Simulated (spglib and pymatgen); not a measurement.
```
CELL_PARAMETERS angstrom
      0.00000     3.59361     3.59361
      3.59361     0.00000     3.59361
      3.59361     3.59361     0.00000
ATOMIC_POSITIONS crystal
  Ca 0.75000 0.75000 0.75000
  In 0.00000 0.00000 0.00000
  Cu 0.37428 0.87716 0.37428
  Cu 0.37428 0.37428 0.87716
  Cu 0.37428 0.37428 0.37428
  Cu 0.87716 0.37428 0.37428
```

### Question
Compute the reciprocal basis b1, b2, b3 (a_i·b_j = 2π δ_ij).

### Answer
rows in 1/Å:
```
-0.8742   0.8742   0.8742
 0.8742  -0.8742   0.8742
 0.8742   0.8742  -0.8742
```

Zone volume 2.672 Å⁻³.

### Question
How many irreducible k-points remain of a Γ-centred 12×12×12 mesh, with time reversal?

### Answer
72 of 1728.

The structure is the DFT-relaxed one (GGA, GGA+U or r2SCAN) of Materials Project entry mp-570769. Worked out with spglib and pymatgen to 0.01 Å.
